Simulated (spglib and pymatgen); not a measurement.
Space group Fm-3m (No. 225); a = b = c = 8.2934 Å, α = β = γ = 90.00°

```csv
atom,site,symmetry,x,y,z
Ba,8c,-43m,0.2500,0.2500,0.2500
Zr,4b,m-3m,0.5000,0.5000,0.5000
Ti,4a,m-3m,0.0000,0.0000,0.0000
O,24e,4m.m,0.0000,0.0000,0.2425
```

Q: Decompose the zone-centre vibrations into irreducible representations and say which are IR or Raman active.

A: Point group m-3m, 10 atoms in the primitive cell, 30 modes. Γ = A1g + Eg + T1g + 2T2g + 5T1u + T2u. Acoustic: T1u. IR active: 4T1u. Raman active: A1g + Eg + 2T2g. Silent: T1g + T2u. (Labels as in phonopy's character tables, standard setting.)

Structure: Materials Project mp-1078457, relaxed with DFT. (spglib and pymatgen; tolerance 0.01 Å.)
